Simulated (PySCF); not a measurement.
Gas-phase reaction: B(OH)₃ + 3 B₂O₂ + 2 BH₃ ⇌ 3 B₃O₃H₃

Energies from PySCF, thermal terms from the rigid-rotor harmonic-oscillator model, ideal gas at 1 bar. † marks an energy on the PBE0/def2-TZVP geometry and frequencies; other levels use their own. MP2 freezes the core. 6-31G* has spherical d functions here. All species are closed-shell singlets. MP2 isn't extrapolated to the basis-set limit; its ΔH°(298 K) is -1254.9 kJ in def2-SVP and -1275.6 kJ in def2-TZVPP. The harmonic model lacks anharmonicity and excited electronic states, which grow with temperature; levels with a mode under 35 cm⁻¹ are left out. Internal rotation in B(OH)₃ is treated as a harmonic vibration of one conformer, which makes the entropy rough.

ΔH° and ΔS° at 298 K: HF/6-31G* -1506 kJ, -529 J/K; MP2/def2-TZVPP† -1276 kJ, -528 J/K; PBE0/def2-QZVP† -1367 kJ, -528 J/K; PBE0/def2-SVP† -1430 kJ, -528 J/K; PBE0/def2-TZVP -1377 kJ, -528 J/K; LDA/def2-TZVP† -1522 kJ, -528 J/K.

**Question.** With the heat capacities included, give log10 K (1 bar) at 600, 1200, 1400, 1600, 2000 K from HF/6-31G*, MP2/def2-TZVPP†, PBE0/def2-QZVP†, PBE0/def2-SVP†, PBE0/def2-TZVP, LDA/def2-TZVP†.

**Answer.** 
```json
[
 {"T (K)": "600", "HF/6-31G*": "102.9", "MP2/def2-TZVPP†": "82.9", "PBE0/def2-QZVP†": "90.9", "PBE0/def2-SVP†": "96.4", "PBE0/def2-TZVP": "91.7", "LDA/def2-TZVP†": "104.4"},
 {"T (K)": "1200", "HF/6-31G*": "36.9", "MP2/def2-TZVPP†": "27.1", "PBE0/def2-QZVP†": "31.1", "PBE0/def2-SVP†": "33.8", "PBE0/def2-TZVP": "31.5", "LDA/def2-TZVP†": "37.8"},
 {"T (K)": "1400", "HF/6-31G*": "27.6", "MP2/def2-TZVPP†": "19.2", "PBE0/def2-QZVP†": "22.6", "PBE0/def2-SVP†": "25.0", "PBE0/def2-TZVP": "23.0", "LDA/def2-TZVP†": "28.4"},
 {"T (K)": "1600", "HF/6-31G*": "20.6", "MP2/def2-TZVPP†": "13.3", "PBE0/def2-QZVP†": "16.3", "PBE0/def2-SVP†": "18.4", "PBE0/def2-TZVP": "16.6", "LDA/def2-TZVP†": "21.4"},
 {"T (K)": "2000", "HF/6-31G*": "10.9", "MP2/def2-TZVPP†": "5.2", "PBE0/def2-QZVP†": "7.6", "PBE0/def2-SVP†": "9.2", "PBE0/def2-TZVP": "7.8", "LDA/def2-TZVP†": "11.6"}
]
```
